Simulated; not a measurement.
# Zn2SnS4, from a guessed structure to a relaxed one

This structure for Zn2SnS4 is made up. Its elements were placed in a known structure type with a cell scaled to their sizes. What cell does the guess relax to, and how far off was it?

Calculated with an electronic-structure code; DFT, PBE, plane-wave PAW, files of the set soft_1, scalar-relativistic, no spin, cell and ions relaxed at zero pressure; PAW set soft_1, in the first sound run; inputs show where later runs differ.

## Step 1: The structure

Symmetry: C2/m, No. 12, monoclinic system. The conventional cell has a = 13.464 Å, b = 3.832 Å, c = 6.933 Å, α = 90.00°, β = 119.32°, γ = 90.00°. Nearest to Sn lie 6 S at 2.41 to 2.61 Å. Nearest to Zn lie 6 S at 2.66 to 2.91 Å. Nearest to S lie 1 Sn at 2.41 Å and 3 Zn at 2.66 to 2.70 Å. Nearest to S lie 2 Sn at 2.61 Å and 3 Zn at 2.77 to 2.91 Å. Farther neighbours and most contacts between anions are not listed.

## Step 2: Relaxation of the guess

The guessed cell has no reason to be at equilibrium. It is relaxed with the atoms, within the space group of the guess.

Contents of input.yaml:

```yaml
crystal:
  lattice:
    - [6.732, -1.916, 0.0]
    - [6.732, 1.916, 0.0]
    - [-3.394998803, 0.0, 6.044871556]
  atoms:
    - { symbol: Sn, position: [0.0, 0.0, 0.0] }
    - { symbol: Zn, position: [0.715, 0.715, 0.6956] }
    - { symbol: Zn, position: [0.285, 0.285, 0.3044] }
    - { symbol: S, position: [0.8877, 0.8877, 0.6024] }
    - { symbol: S, position: [0.1123, 0.1123, 0.3976] }
    - { symbol: S, position: [0.6283, 0.6283, 0.9855] }
    - { symbol: S, position: [0.3717, 0.3717, 0.0145] }
kpoints:
  mp_grid: { grid: [7, 7, 5] }
scf:
  occupations: { method: fermi_dirac, width: 0.05 }
hamiltonian:
  xc: pbe
  pseudopotentials: { kind: paw, paw: { folder: soft_1 } }
relax:
  f_tol: 0.015
  max_steps: 70
  cell: {}
output:
  forces: true
  stress: true
```

Run with:

```sh
dft run input.yaml --threads 4 --pin off --max-ram 10240MiB --backend cpu --events-out ev --progress --plain --runs-dir out
```

Numbers of over 12 decimals in the logs are rounded to 6 here.

The log of the run:

```text
Engine: dft, aarch64-unknown-linux-gnu
Pseudopotentials: kind: paw
Pseudopotential: Sn, paw, valence charge 14, recommended cutoff 420 eV (normal), soft_1/Sn.paw
Pseudopotential: Zn, paw, valence charge 12, recommended cutoff 420 eV (normal), soft_1/Zn.paw
Pseudopotential: S, paw, valence charge 6, recommended cutoff 420 eV (normal), soft_1/S.paw
Functional definition: PBE
  parameter kappa = 0.804
  parameter beta = 0.066725
  exchange = pbe_x(kappa = kappa, mu = beta*pi^2/3)
  correlation = pbe_c(beta = beta)
Crystal: 7 atoms, lattice volume = 155.940 Å³
Basis set: ecut = 420 eV, 3053 PW (Γ), exchange–correlation on 96×96×96 points (8 copies of the dense FFT grid, shifted against one another)
Bands: 38, of which v1, the nominal top of the filled ones, is band 31 counted from 1 (30 counted from 0)
Symmetry: 4 space group operations
Space group: C2/m (ITA 12), of the structure as read, at distance tolerance 5.4e-5 Å
k-points: 72 of 245
Non-local potential: Sn, projectors of the file, l = 0: 2, l = 1: 2, l = 2: 2, l = 3: 1
Non-local potential: Zn, projectors of the file, l = 0: 2, l = 1: 2, l = 2: 3, l = 3: 1
Non-local potential: S, projectors of the file, l = 0: 2, l = 1: 2, l = 2: 1
PAW form: soft (Blöchl's): semilocal exchange-correlation on the pseudo side does not see the compensation charge
PAW one-centre angular grid: Sn, 590 points (default); XC on 64 Gauss nodes
PAW one-centre angular grid: Zn, 590 points (default); XC on 64 Gauss nodes
PAW one-centre angular grid: S, 110 points (default); XC on 64 Gauss nodes
Initial density: superposition of atomic densities (chi_scale 0.1, normalization cell, long waves kept (reshape's long-wave potential 0.07 eV rms))
Initial wavefunctions: pseudopotential atomic-orbital guess
Functional: x = pbe(κ = 0.804, μ = 0.219515), c = pbe(β = 0.066725)
SCF iter   1: F=—  HF=-16272.789087 eV  |F-HF|=—  |Δ(HF+E_count)|=         —  Δρ=4.42e-2  dr2=2.28e0  ethr=3.10e-3  ⟨swp⟩=8.2  Hψ=13779  notcnv=0  defer=9
preconditioner: auto → Resta (q_TF=auto, 2.340 Å⁻¹)  ε∞=4.7  [insulator: Δε(μ)=0.209 eV  Ē_g=12.240 eV  σ=0.050 eV  W_gap=0.63  n_scr=38 (ndim 8)  ℏωp=23.4 eV  f_vac=0.019  D(μ)=0.09/eV (n_scr^D=0)  ε∞_Penn≈4.7]
SCF iter   2: F=—  HF=-16272.254985 eV  |F-HF|=—  |Δ(HF+E_count)|=   5.34e-1  Δρ=1.50e-2  dr2=3.41e-1  ethr=3.10e-3  ⟨swp⟩=2.8  Hψ=5290  notcnv=0  defer=138
SCF iter   3: F=—  HF=-16272.195520 eV  |F-HF|=—  |Δ(HF+E_count)|=   5.95e-2  Δρ=9.94e-3  dr2=9.53e-2  ethr=5.51e-4  ⟨swp⟩=3.0  Hψ=5451  notcnv=0  defer=132
SCF iter   4: F=—  HF=-16272.183859 eV  |F-HF|=—  |Δ(HF+E_count)|=   1.17e-2  Δρ=2.89e-3  dr2=9.15e-3  ethr=1.54e-4  ⟨swp⟩=2.1  Hψ=4550  notcnv=0  defer=132
SCF iter   5: F=—  HF=-16272.186871 eV  |F-HF|=—  |Δ(HF+E_count)|=   3.01e-3  Δρ=6.75e-4  dr2=7.59e-4  ethr=1.48e-5  ⟨swp⟩=2.9  Hψ=5474  notcnv=0  defer=122
SCF iter   6: F=—  HF=-16272.187200 eV  |F-HF|=—  |Δ(HF+E_count)|=   3.28e-4  Δρ=2.21e-4  dr2=8.19e-5  ethr=1.22e-6  ⟨swp⟩=2.1  Hψ=4129  notcnv=0  defer=122
SCF iter   7: F=—  HF=-16272.187196 eV  |F-HF|=—  |Δ(HF+E_count)|=   3.99e-6  Δρ=1.22e-4  dr2=2.89e-5  ethr=1.32e-7  ⟨swp⟩=2.3  Hψ=4278  notcnv=0  defer=122
SCF iter   8: F=—  HF=-16272.187209 eV  |F-HF|=—  |Δ(HF+E_count)|=   1.37e-5  Δρ=2.80e-5  dr2=2.08e-6  ethr=4.66e-8  ⟨swp⟩=2.0  Hψ=4330  notcnv=0  defer=122
SCF iter   9: F=—  HF=-16272.187211 eV  |F-HF|=—  |Δ(HF+E_count)|=   2.01e-6  Δρ=1.60e-5  dr2=2.50e-7  ethr=3.35e-9  ⟨swp⟩=2.0  Hψ=4343  notcnv=0  defer=122
SCF iter  10: F=-16272.187212 eV  HF=-16272.187212 eV  |F-HF|=4.06e-9  |Δ(HF+E_count)|=   2.22e-7  Δρ=2.29e-6  dr2=1.05e-8  ethr=1.61e-10  ⟨swp⟩=5.0  Hψ=10997  notcnv=0
SCF 1 converged in 10 iterations: F = -16272.187212 eV  dr2 = 1.05e-8
  greatest PAW one-centre occupation: 0.993 electrons in one spin orbital (limit 2), on the Sn atom at site 0 (counted from 0), in its partial waves of l = 2
relax step   1: F+E_penalty+E_count = -16272.18721158 eV  Δ(F+E_penalty+E_count) = +0.000e0 eV  max|allowed force component| = 1.901e0 eV/Å  Δτ_max = 0.0000 Å  P = -3.403 GPa  Ω = 155.940 Å³  (10 SCF iters, dr2 threshold 1.00e-7 eV, accepted)
Crystal: 7 atoms, lattice volume = 146.731 Å³
Basis set: ecut = 420 eV, 2879 PW (Γ), exchange–correlation on 96×96×96 points (8 copies of the dense FFT grid, shifted against one another)
Initial density: handed on by an earlier stage of this run
Initial wavefunctions: those handed on with the density
iter 1 solved again at ethr=1.78e-4 eV; its pass at ethr=3.10e-3 eV (dr2=1.10e-1 eV) is discarded
SCF iter   1: F=—  HF=-16273.275915 eV  |F-HF|=—  |Δ(HF+E_count)|=         —  Δρ=8.67e-3  dr2=1.11e-1  ethr=1.78e-4  ⟨swp⟩=2.3  Hψ=16638  notcnv=0
preconditioner: auto → Resta (q_TF=auto, 2.363 Å⁻¹)  ε∞=5.0  [insulator: Δε(μ)=0.429 eV  Ē_g=12.118 eV  σ=0.050 eV  W_gap=0.69  n_scr=38 (ndim 8)  ℏωp=24.1 eV  f_vac=0.027  D(μ)=0.14/eV (n_scr^D=0)  ε∞_Penn≈5.0]
SCF iter   2: F=—  HF=-16273.257656 eV  |F-HF|=—  |Δ(HF+E_count)|=   1.83e-2  Δρ=4.72e-3  dr2=2.83e-2  ethr=1.78e-4  ⟨swp⟩=2.4  Hψ=3322  notcnv=0
SCF iter   3: F=—  HF=-16273.255911 eV  |F-HF|=—  |Δ(HF+E_count)|=   1.75e-3  Δρ=8.64e-4  dr2=1.42e-3  ethr=4.57e-5  ⟨swp⟩=2.9  Hψ=4815  notcnv=0
SCF iter   4: F=—  HF=-16273.255997 eV  |F-HF|=—  |Δ(HF+E_count)|=   8.59e-5  Δρ=3.95e-4  dr2=5.66e-4  ethr=2.29e-6  ⟨swp⟩=2.0  Hψ=4548  notcnv=0
SCF iter   5: F=—  HF=-16273.255856 eV  |F-HF|=—  |Δ(HF+E_count)|=   1.41e-4  Δρ=1.65e-4  dr2=7.01e-5  ethr=9.13e-7  ⟨swp⟩=2.9  Hψ=4317  notcnv=0
SCF iter   6: F=—  HF=-16273.255852 eV  |F-HF|=—  |Δ(HF+E_count)|=   4.23e-6  Δρ=1.16e-4  dr2=1.28e-5  ethr=1.13e-7  ⟨swp⟩=2.0  Hψ=4373  notcnv=0
SCF iter   7: F=—  HF=-16273.255853 eV  |F-HF|=—  |Δ(HF+E_count)|=   1.28e-6  Δρ=5.65e-5  dr2=7.54e-6  ethr=2.07e-8  ⟨swp⟩=2.0  Hψ=4321  notcnv=0
SCF iter   8: F=-16273.255853 eV  HF=-16273.255853 eV  |F-HF|=2.69e-7  |Δ(HF+E_count)|=   5.52e-7  Δρ=9.60e-6  dr2=2.35e-7  ethr=1.13e-9  ⟨swp⟩=4.0  Hψ=13065  notcnv=0
SCF 2 converged in 8 iterations: F = -16273.255853 eV  dr2 = 2.35e-7
relax step   2: F+E_penalty+E_count = -16273.25585286 eV  Δ(F+E_penalty+E_count) = -1.069e0 eV  max|allowed force component| = 5.296e-1 eV/Å  Δτ_max = 0.1949 Å  P = -2.580 GPa  Ω = 146.731 Å³  energy of the carried Pulay correction = +2.891e-3 eV  (8 SCF iters, dr2 threshold 7.00e-7 eV, accepted)
Crystal: 7 atoms, lattice volume = 141.143 Å³
Basis set: ecut = 420 eV, 2783 PW (Γ), exchange–correlation on 96×96×96 points (8 copies of the dense FFT grid, shifted against one another)
iter 1 solved again at ethr=7.87e-5 eV; its pass at ethr=3.10e-3 eV (dr2=4.88e-2 eV) is discarded
[...]
[... from here on, the SCF cycles and remarks between the steps are left out ...]
relax step   4: F+E_penalty+E_count = -16273.87351520 eV  Δ(F+E_penalty+E_count) = -2.736e-1 eV  max|allowed force component| = 3.977e-1 eV/Å  Δτ_max = 0.1239 Å  P = +1.830 GPa  Ω = 139.122 Å³  energy of the carried Pulay correction = +5.519e-3 eV  (8 SCF iters, dr2 threshold 7.00e-7 eV, accepted)
relax step   5: F+E_penalty+E_count = -16274.11982551 eV  Δ(F+E_penalty+E_count) = -2.463e-1 eV  max|allowed force component| = 2.615e-1 eV/Å  Δτ_max = 0.2000 Å  P = +1.832 GPa  Ω = 140.521 Å³  energy of the carried Pulay correction = +5.018e-3 eV  (7 SCF iters, dr2 threshold 7.00e-7 eV, accepted)
relax step   6: F+E_penalty+E_count = -16274.27686700 eV  Δ(F+E_penalty+E_count) = -1.570e-1 eV  max|allowed force component| = 2.468e-1 eV/Å  Δτ_max = 0.1834 Å  P = +0.071 GPa  Ω = 145.633 Å³  energy of the carried Pulay correction = +3.257e-3 eV  (7 SCF iters, dr2 threshold 7.00e-7 eV, accepted)
relax step   7: F+E_penalty+E_count = -16274.34085309 eV  Δ(F+E_penalty+E_count) = -6.399e-2 eV  max|allowed force component| = 1.786e-1 eV/Å  Δτ_max = 0.1278 Å  P = -0.201 GPa  Ω = 149.022 Å³  energy of the carried Pulay correction = +2.145e-3 eV  (8 SCF iters, dr2 threshold 7.00e-7 eV, accepted)
relax step   8: F+E_penalty+E_count = -16274.35422363 eV  Δ(F+E_penalty+E_count) = -1.337e-2 eV  max|allowed force component| = 8.785e-2 eV/Å  Δτ_max = 0.0731 Å  P = +0.220 GPa  Ω = 149.711 Å³  energy of the carried Pulay correction = +1.923e-3 eV  (7 SCF iters, dr2 threshold 7.00e-7 eV, accepted)
relax step   9: F+E_penalty+E_count = -16274.35764766 eV  Δ(F+E_penalty+E_count) = -3.424e-3 eV  max|allowed force component| = 1.865e-2 eV/Å  Δτ_max = 0.0128 Å  P = +0.060 GPa  Ω = 150.318 Å³  energy of the carried Pulay correction = +1.730e-3 eV  (6 SCF iters, dr2 threshold 7.00e-7 eV, accepted)
relax step  10: F+E_penalty+E_count = -16274.35770268 eV  Δ(F+E_penalty+E_count) = -5.502e-5 eV  max|allowed force component| = 8.997e-3 eV/Å  Δτ_max = 0.0079 Å  P = +0.012 GPa  Ω = 150.556 Å³  energy of the carried Pulay correction = +1.655e-3 eV  (6 SCF iters, dr2 threshold 4.78e-8 eV, accepted)
relax step  11: F+E_penalty+E_count = -16274.35778845 eV  Δ(F+E_penalty+E_count) = -8.576e-5 eV  max|allowed force component| = 2.450e-3 eV/Å  Δτ_max = 0.0036 Å  P = -0.002 GPa  Ω = 150.573 Å³  energy of the carried Pulay correction = +1.649e-3 eV  (5 SCF iters, dr2 threshold 9.80e-9 eV, accepted)
relax step  12: F+E_penalty+E_count = -16274.35959008 eV  Δ(F+E_penalty+E_count) = -1.802e-3 eV  max|allowed force component| = 2.754e-3 eV/Å  Δτ_max = 0.0000 Å  P = +0.028 GPa  Ω = 150.573 Å³  stress off target by 1.25e-1 GPa  SCF on the basis re-selected at this cell (its energy is not comparable with the rows above)  (9 SCF iters)
relax step  13: F+E_penalty+E_count = -16274.35967909 eV  Δ(F+E_penalty+E_count) = -8.901e-5 eV  max|allowed force component| = 8.496e-3 eV/Å  Δτ_max = 0.0045 Å  P = -0.012 GPa  Ω = 150.768 Å³  energy of the carried Pulay correction = -5.207e-5 eV  (5 SCF iters, dr2 threshold 3.92e-8 eV, accepted)
iter 1 solved again at ethr=6.20e-7 eV; its pass at ethr=3.10e-3 eV (dr2=3.85e-4 eV) is discarded
SCF iter   1: F=—  HF=-16274.359757 eV  |F-HF|=—  |Δ(HF+E_count)|=         —  Δρ=4.92e-5  dr2=1.02e-7  ethr=6.20e-7  ⟨swp⟩=4.4  Hψ=22599  notcnv=0
eigensolver tolerance schedule: the retry pair's looser diagonalisation over-reported the residual by 3770.02 of it (diagonalisation noise at 3.07 of the residual, at the tolerance the schedule requests for it); recorded, not acted on — ethr = c·dr2/N_el stays at c = 1.0e-1
preconditioner: auto → Resta (q_TF=auto, 2.353 Å⁻¹)  ε∞=4.7  [insulator: Δε(μ)=0.695 eV  Ē_g=12.400 eV  σ=0.050 eV  W_gap=1.00  n_scr=36 (ndim 8)  ℏωp=23.8 eV  f_vac=0.010  D(μ)=0.00/eV (n_scr^D=0)  ε∞_Penn≈4.7]
SCF iter   2: F=—  HF=-16274.359710 eV  |F-HF|=—  |Δ(HF+E_count)|=   4.69e-5  Δρ=2.52e-5  dr2=3.70e-8  ethr=1.64e-10  ⟨swp⟩=3.7  Hψ=7184  notcnv=0
SCF iter   3: F=—  HF=-16274.359728 eV  |F-HF|=—  |Δ(HF+E_count)|=   1.81e-5  Δρ=9.77e-6  dr2=4.98e-9  ethr=5.96e-11  ⟨swp⟩=2.0  Hψ=4158  notcnv=0
SCF iter   4: F=—  HF=-16274.359731 eV  |F-HF|=—  |Δ(HF+E_count)|=   3.27e-6  Δρ=7.39e-7  dr2=6.63e-10  ethr=8.04e-12  ⟨swp⟩=2.0  Hψ=4587  notcnv=0
SCF iter   5: F=—  HF=-16274.359731 eV  |F-HF|=—  |Δ(HF+E_count)|=  5.49e-10  Δρ=2.51e-7  dr2=1.54e-10  ethr=1.07e-12  ⟨swp⟩=2.3  Hψ=4836  notcnv=0
SCF iter   6: F=-16274.359731 eV  HF=-16274.359731 eV  |F-HF|=2.91e-11  |Δ(HF+E_count)|=  3.20e-10  Δρ=1.64e-7  dr2=3.71e-11  ethr=1.00e-12  ⟨swp⟩=5.0  Hψ=10939  notcnv=0
SCF 14 converged in 6 iterations: F = -16274.359731 eV  dr2 = 3.71e-11
relax step  14: F+E_penalty+E_count = -16274.35973102 eV  Δ(F+E_penalty+E_count) = -5.193e-5 eV  max|allowed force component| = 8.469e-3 eV/Å  Δτ_max = 0.0000 Å  P = -0.012 GPa  Ω = 150.768 Å³  stress off target by 2.75e-2 GPa  SCF on the basis re-selected at this cell (its energy is not comparable with the rows above)  (6 SCF iters)
basis re-selected at this cell: Δ(F+E_penalty+E_count) = -5.193e-5 eV, ΔP = +0.000 GPa vs the last step (what re-selecting the basis moved, of the pressure what is left beyond the Pulay correction that the steps carried, after the strain that the cell walked since its last selection, with what the two solves' SCF thresholds leave and, on support functions, any second-order correction that the steps lacked; it is no m [...]
SCF converged after 6 iterations
Free energy (F): -16274.359731 eV
Harris-Foulkes:  -16274.359731 eV  (|F-HF|=2.91e-11)
Internal energy: -16274.359708 eV  (E = F + TS)
E sigma→0 (E₀):  -16274.359720 eV
Entropy (-TS):   -0.000023 eV (-0.003 meV/atom)
Fermi energy:    6.282164 eV
--- Per-component energies (eV) ---
  E_band       = -123.623885
  E_kinetic    = 882.408638
  E_local      = -6216.040778  (includes V_loc(G=0)·N_el)
  E_nonlocal   = 1923.532123
  E_hartree    = 2500.995469
  E_xc         = -635.791286
  E_vxc        = -509.849081  (∫ρ·V_xc dr)
  E_paw        = -10601.538955  (= ΣΔE_a)
  E_vpaw       = -1205.665866  (= ΣTr[D̂ρ^β])
  E_aug_tail   = -0.000211  (compensation charges beyond the density's cutoff)
  E_ewald      = -4127.924707
  E_smearing   = -0.000023  (= −TS)
  E_closure    = -0.000000  (closes the sum)
  Σ components = -16274.359731   (vs F -16274.359731, Δ=0.00e0)
--- Forces (eV/Å), atoms counted from 1 ---
  atom   1  Sn     0.00000000     0.00000000    -0.00000000
  atom   2  Zn     0.00297725     0.00000000    -0.00734543
  atom   3  Zn    -0.00297725    -0.00000000     0.00734543
  atom   4  S     -0.00675273    -0.00000000    -0.00846877
  atom   5  S      0.00675273     0.00000000     0.00846877
  atom   6  S     -0.00356830     0.00000000     0.00442079
  atom   7  S      0.00356830    -0.00000000    -0.00442079
  max |Σ_I F_I| component: 1.73e-18 eV/Å
--- Stress (GPa, compression-positive) ---
       -0.012198      -0.000000      -0.020199
       -0.000000      -0.027502       0.000000
       -0.020199       0.000000       0.003484
  P = ⅓ Tr σ = -0.0121 GPa (-0.121 kbar)
--- Relaxed structure (12 steps of the walk, 12 accepted, 2 SCFs on fresh bases) ---
  F+E_penalty+E_count = -16274.35973102 eV   max|allowed force component| = 8.469e-3 eV/Å   (the final SCF, on the basis selected at the relaxed cell)
  cell:  # Å, volume = 150.7679 Å³
    - [6.146189, -1.929739, 0.815633]
    - [6.146189, 1.929739, 0.815633]
    - [-2.367187, 0.0, 6.041724]
  atoms:
    - { symbol: Sn, position: [5.875986296882882e-19, 5.875986296882882e-19, 9.890368216674729e-19] }
    - { symbol: Zn, position: [0.664855, 0.664855, 0.594501] }
    - { symbol: Zn, position: [0.335145, 0.335145, 0.405499] }
    - { symbol: S, position: [0.866641, 0.866641, 0.615445] }
    - { symbol: S, position: [0.133359, 0.133359, 0.384555] }
    - { symbol: S, position: [0.624569, 0.624569, 0.922612] }
    - { symbol: S, position: [0.375431, 0.375431, 0.077388] }
```

The job ended after 63 s (4 threads of Arm Neoverse V2, shared host; peak memory 0.74 GiB; 4.1 min of CPU time).

The steps of the relaxation:

| step | energy less that of the first step (eV) | largest force component (eV/Å) | pressure (GPa) | volume (Å³) |
| --- | --- | --- | --- | --- |
| 1 | 0.0000 | 1.9007 | -3.40 | 155.94 |
| 2 | -1.0686 | 0.5296 | -2.58 | 146.73 |
| 3 | -1.4127 | 0.3018 | 0.04 | 141.14 |
| 4 | -1.6863 | 0.3977 | 1.83 | 139.12 |
| 5 | -1.9326 | 0.2615 | 1.83 | 140.52 |
| 6 | -2.0897 | 0.2468 | 0.07 | 145.63 |
| 7 | -2.1536 | 0.1786 | -0.20 | 149.02 |
| 8 | -2.1670 | 0.0879 | 0.22 | 149.71 |
| 9 | -2.1704 | 0.0186 | 0.06 | 150.32 |
| 10 | -2.1705 | 0.0090 | 0.01 | 150.56 |
| 11 | -2.1706 | 0.0024 | 0.00 | 150.57 |
| 12* | -2.1724 | 0.0028 | 0.03 | 150.57 |
| 13 | -2.1725 | 0.0085 | -0.01 | 150.77 |
| 14* | -2.1725 | 0.0085 | -0.01 | 150.77 |

Relaxation steps marked * repeat the geometry before them on a plane-wave basis chosen anew for their cell, so energy and pressure can jump there.

Forces are held to the 4 operations that the run works with; a distortion that breaks them can't arise in this run.

| cell as run | before | after | change |
| --- | --- | --- | --- |
| a (Å) | 6.999 | 6.493 | -7.2 % |
| b (Å) | 6.999 | 6.493 | -7.2 % |
| c (Å) | 6.933 | 6.489 | -6.4 % |
| α (°) | 118.10 | 103.20 | -12.6 % |
| β (°) | 118.10 | 103.20 | -12.6 % |
| γ (°) | 31.77 | 34.58 | +8.8 % |
| volume (Å³/atom) | 22.28 | 21.54 | -3.3 % |

The atoms that moved most (Å, as changes of fractional coordinates times the final cell):

| atom | dx | dy | dz | length |
| --- | --- | --- | --- | --- |
| Zn2 | -0.377 | 0.000 | -0.693 | 0.789 |
| Zn3 | 0.377 | 0.000 | 0.693 | 0.789 |
| S7 | -0.103 | 0.000 | 0.386 | 0.400 |
| S6 | 0.103 | 0.000 | -0.386 | 0.400 |
| S4 | -0.290 | 0.000 | 0.044 | 0.293 |
| S5 | 0.290 | 0.000 | -0.044 | 0.293 |

This step gave:

| Item | Value |
| --- | --- |
| free energy | -16274.3597 eV |
| Fermi energy | 6.282 eV |
| gap by band count | 0.6949 eV |
| electrons | 62 |
| symmetry operations | 4 |
| pressure | -0.01207 GPa |

Shortest distances by pair of elements, guess and relaxed (not always the same contact):

| pair | guess (Å) | relaxed (Å) |
| --- | --- | --- |
| S–Zn | 2.656 | 2.300 |
| S–Sn | 2.409 | 2.595 |
| Zn–Zn | 3.797 | 3.305 |
| S–S | 3.533 | 3.469 |
| Sn–Sn | 3.832 | 3.859 |

The relaxation ends with a largest force component of 0.0085 eV/Å and a pressure of -0.01 GPa.

(Part 1 of 2 ends here.)

[Logs are printed without paths, hosts, clocks, repeated set-up lines and the standing remarks that a program may print on its own settings, such as how far it seeks lower states.]

[Hosts, paths, dates, database ids (printed as entryN), source tags and the programs' standing remarks are cut or masked in the printed files.]
